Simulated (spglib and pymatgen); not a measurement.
```
Na4Sn(GeS3)2
1.0
    3.47608    -5.96848     0.00000
    3.47608     5.96848     0.00000
   -2.26298     0.00000     7.43010
Na Sn Ge S
4 1 2 6
Cartesian
  3.47608   0.02638   0.00000
  2.34459   2.00314   3.71505
  2.34459  -2.00959   3.71505
  3.47608  -3.88667   0.00000
  3.47608   3.93514   0.00000
 -1.08804   0.01456   4.93031
  5.77722   0.01456   2.49978
 -0.02063  -1.84820   5.60289
  4.70982  -1.84820   1.82721
 -0.02477   1.86897   5.57584
  4.71396   1.86897   1.85425
  3.72930  -0.06947   5.68276
  0.95989  -0.06947   1.74734
```

**Question.** Compute the reciprocal basis b1, b2, b3 (a_i·b_j = 2π δ_ij).

**Answer.** rows in 1/Å:
```
 0.9038  -0.5264   0.2753
 0.9038   0.5264   0.2753
 0.0000   0.0000   0.8456
```

Zone volume 0.8046 Å⁻³.

**Question.** How many irreducible k-points remain of a Γ-centred 8×8×6 mesh, with time reversal?

**Answer.** 114 of 384.

Structure: Materials Project mp-1221151, relaxed with DFT. (spglib and pymatgen; tolerance 0.01 Å.)
